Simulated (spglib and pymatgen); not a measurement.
```cif
data_Ce3Li24O18
_chemical_formula_sum 'Li24 Ce3 O18'
_space_group_name_H-M_alt 'R-3 :H'
_space_group_IT_number 148
_space_group_name_Hall '-R 3'
_cell_length_a 5.56727
_cell_length_b 5.56727
_cell_length_c 16.03453
_cell_angle_alpha 90.000
_cell_angle_beta 90.000
_cell_angle_gamma 120.000
loop_
_atom_site_label
_atom_site_type_symbol
_atom_site_symmetry_multiplicity
_atom_site_Wyckoff_symbol
_atom_site_fract_x
_atom_site_fract_y
_atom_site_fract_z
_atom_site_occupancy
Li1 Li 6 c 0.00000 0.00000 0.35487 1
Li2 Li 18 f 0.37202 0.02050 0.12417 1
Ce1 Ce 3 a 0.00000 0.00000 0.00000 1
O1 O 18 f 0.35416 0.00557 0.24750 1
```

Treat the ions as point charges Li +1, Ce +4, O -2: what are the Madelung potentials and the lattice sum per formula unit?

Ewald energy -267.02 eV per Li8CeO6 (-25764 kJ/mol). Potentials: Li (6c) -12.79 V, Li (18f) -14.79 V, Ce (3a) -35.43 V, O (18f) 23.17 V (zero of potential: the cell average). This is the point-charge term alone, without repulsion, polarisation or covalency.

Coordinates from mp-8611 of the Materials Project (computed, not measured). By spglib and pymatgen, symprec 0.01 Å.
